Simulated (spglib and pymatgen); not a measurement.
# ZnSb in Pbca

Space group Pbca (No. 61); a = 6.2227 Å, b = 7.7340 Å, c = 8.1402 Å, α = 90.00°, β = 90.00°, γ = 90.00°

```tsv
atom	site	symmetry	x	y	z
Zn	8c	1	0.4608	0.3962	0.3735
Sb	8c	1	0.1409	0.0841	0.1088
```

The cell is strained by -3 % along [110]; perpendicular directions and fractional coordinates are kept.

### Question
Give the symmetry of the changed crystal and its independent sites.

### Answer
Monoclinic, point group 2/m (order 4, from 8), Pearson symbol mP16. (No energy is implied.) Sites in one of the equivalent settings:

Space group P2₁/c (No. 14); a = 7.594 Å, b = 8.140 Å, c = 6.150 Å, α = 90.00°, β = 91.70°, γ = 90.00°

| atom | site | symmetry | x | y | z |
|---|---|---|---|---|---|
| Zn | 4e | 1 | 0.8962 | 0.3735 | 0.0392 |
| Zn | 4e | 1 | 0.3962 | 0.3734 | 0.4608 |
| Sb | 4e | 1 | 0.0841 | 0.1088 | 0.1409 |
| Sb | 4e | 1 | 0.5841 | 0.1088 | 0.3591 |

Coordinates from mp-753 of the Materials Project (computed, not measured). Analysis: spglib and pymatgen, 0.01 Å.
